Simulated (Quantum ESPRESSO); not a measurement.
## Several settings converged on SrO (I4mm, 2 atoms in the cell)

```yaml
crystal:
  lattice:
    - [1.81521, -1.81521, 2.56710]
    - [1.81521, 1.81521, 2.56710]
    - [-1.81521, -1.81521, 2.56710]
  atoms:
    - { symbol: Sr, position: [0.01948, 0.99026, 0.99026] }
    - { symbol: O, position: [0.00000, 0.50000, 0.50000] }
```

Base method: PBEsol, GBRV 1.5 ultrasoft (PBESOL) pseudopotentials (plane waves; Quantum ESPRESSO).

Base settings: ecutwfc = 40 Ry; ecutrho = 200 Ry; occupations = smearing; smearing = fd; degauss = 0.0036749 Ry; potentials = {Sr: sr_pbesol_v1.uspp.F.UPF, O: o_pbesol_v1.2.uspp.F.UPF}; K_POINTS = automatic 5 5 5 0 0 0; conv_thr = 1e-10 Ry; mixing_beta = 0.7.

The count of work is k-points × plane waves × bands × iterations; it is no time. 

**The cutoff for other potential files**

Level: DFT, PBEsol, plane waves, SSSP 1.1.2 precision (PBE) pseudopotentials.

In this ladder: pseudopotentials = {Sr: Sr_pbe_v1.uspp.F.UPF, O: O.pbe-n-kjpaw_psl.0.1.UPF}; input_dft = pbesol. Moved along: ecutrho.

The second cell is the first with its lattice scaled by 0.98.

The mesh stays at the base's, so the ladder's end is converged at best in this setting alone.

Only quantities that move along the ladder and can be compared are tabulated.

```tsv
ecutwfc	free energy less the last step's (meV/atom)	energy of the compressed cell less the first (meV/atom)	pressure (GPa)	gap on the mesh (eV)	count of work / last
29 Ry	574.84	8.13	-26.28	3.405	0.097
36 Ry	88.55	14.93	-6.15	3.401	0.14
46 Ry	10.43	15.78	-0.66	3.389	0.20
65 Ry	4.72	15.69	-0.66	3.389	0.33
78 Ry	1.08	15.69	-0.54	3.389	0.39
98 Ry	0.57	15.68	-0.49	3.389	0.60
130 Ry	0.00	15.68	-0.49	3.389	1.0
```

Coarsest ecutwfc that holds the gap on the mesh within 0.01 eV of the last step, with all finer ones: 46 Ry, at 0.20 of the last step's count of work; the step before is off by 0.012 eV.

Coarsest ecutwfc that holds the energy of the compressed cell less the first within 1 meV/atom of the last step, with all finer ones: 36 Ry, at 0.14 of the last step's count of work; the step before is off by 7.5 meV/atom.

Coarsest ecutwfc that holds the pressure within 1 GPa of the last step, with all finer ones: 46 Ry, at 0.20 of the last step's count of work; the step before is off by 5.7 GPa.

The energy difference between the two cells stays within 1 meV/atom of the last step's from 36 Ry on, the total only from 98 Ry on: much of the error is common to both cells and cancels.

At the lowest cutoff the pressure lies 25.8 GPa under the last step's, the usual sign of Pulay stress in an incomplete plane-wave basis.

**The density cutoff**

The second cell is the first with its lattice scaled by 0.98.

The mesh stays at the base's, so the ladder's end is converged at best in this setting alone.

Only quantities that move along the ladder and can be compared are tabulated.

| ecutrho | free energy less the last step's (meV/atom) | energy of the compressed cell less the first (meV/atom) | pressure (GPa) |
|---|---|---|---|
| 80 Ry | -7.73 | 16.56 | -0.20 |
| 120 Ry | -0.59 | 15.75 | -0.52 |
| 160 Ry | 0.03 | 15.72 | -0.54 |
| 200 Ry | 0.07 | 15.74 | -0.53 |
| 240 Ry | -0.02 | 15.74 | -0.54 |
| 320 Ry | -0.02 | 15.75 | -0.54 |
| 400 Ry | 0.00 | 15.74 | -0.54 |
| 480 Ry | -0.01 | 15.74 | -0.53 |
| 640 Ry | 0.00 | 15.74 | -0.53 |

Coarsest ecutrho that holds the energy of the compressed cell less the first within 0.2 meV/atom of the last step, with all finer ones: 120 Ry; the step before is off by 0.82 meV/atom.

Coarsest ecutrho that holds the pressure within 0.2 GPa of the last step, with all finer ones: 120 Ry; the step before is off by 0.33 GPa.

Coarsest ecutrho that holds the free energy within 1 meV/atom of the last step, with all finer ones: 120 Ry; the step before is off by 7.7 meV/atom.

The energy difference between the two cells stays within 1 meV/atom of the last step's from 80 Ry on, the total only from 120 Ry on: much of the error is common to both cells and cancels.

On the base run: the starting cell has typed, rounded lattice constants, without a prior relaxation at this level. Its lattice was rescaled by up to half a per cent. One atom was moved a little off its site on purpose.
